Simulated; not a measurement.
Input for the program: R-BLYP/def2-TZVPP on ClHSeTe (SMILES Cl[Te][SeH]), a point of a torsion scan. Elements past Kr take the def2 small-core potentials; no spin–orbit coupling.

Input for the program:
```yaml
crystal:
  periodic: [false, false, false]
  atoms:
    - {symbol: Cl, position_ang: [2.07861045, -0.75732898, 0.11311582]}
    - {symbol: Te, position_ang: [0.86449343, 1.19519633, -0.32136445]}
    - {symbol: Se, position_ang: [-1.36841903, 0.42497168, 0.44507953]}
    - {symbol: H, position_ang: [-2.07935470, 0.58025446, -0.80992724]}
basis:
  gaussian:
    orbitals: def2-TZVPP
hamiltonian:
  xc: {name: BLYP}
scf: {lower_state_search: off}
```

**Question.** Give the final energy of this run.

**Answer.** -3130.4176 hartree.
